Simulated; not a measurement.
As₂Se₃ in R-3m

```cif
data_As6Se9
_chemical_formula_sum 'As6 Se9'
_space_group_name_H-M_alt 'R-3m :H'
_space_group_IT_number 166
_space_group_name_Hall '-R 3 2"'
_cell_length_a 3.80873
_cell_length_b 3.80873
_cell_length_c 30.14492
_cell_angle_alpha 90.000
_cell_angle_beta 90.000
_cell_angle_gamma 120.000
loop_
_atom_site_label
_atom_site_type_symbol
_atom_site_symmetry_multiplicity
_atom_site_Wyckoff_symbol
_atom_site_fract_x
_atom_site_fract_y
_atom_site_fract_z
_atom_site_occupancy
As1 As 6 c 0.00000 0.00000 0.39196 1
Se1 Se 3 a 0.00000 0.00000 0.00000 1
Se2 Se 6 c 0.00000 0.00000 0.22615 1
```

Problem. Do the factor-group analysis of the Γ-point phonons.

Solution. Point group -3m, 5 atoms in the primitive cell, 15 modes. Γ = 2A1g + 2Eg + 3A2u + 3Eu. Acoustic: A2u + Eu. IR active: 2A2u + 2Eu. Raman active: 2A1g + 2Eg. Silent: none. (Labels as in phonopy's character tables, standard setting.)

Cell and atoms are relaxed ones (PBE, not spin-polarised, no dispersion term). These elements were put into this structure type; it need not be a real phase. By spglib and pymatgen, symprec 0.01 Å.
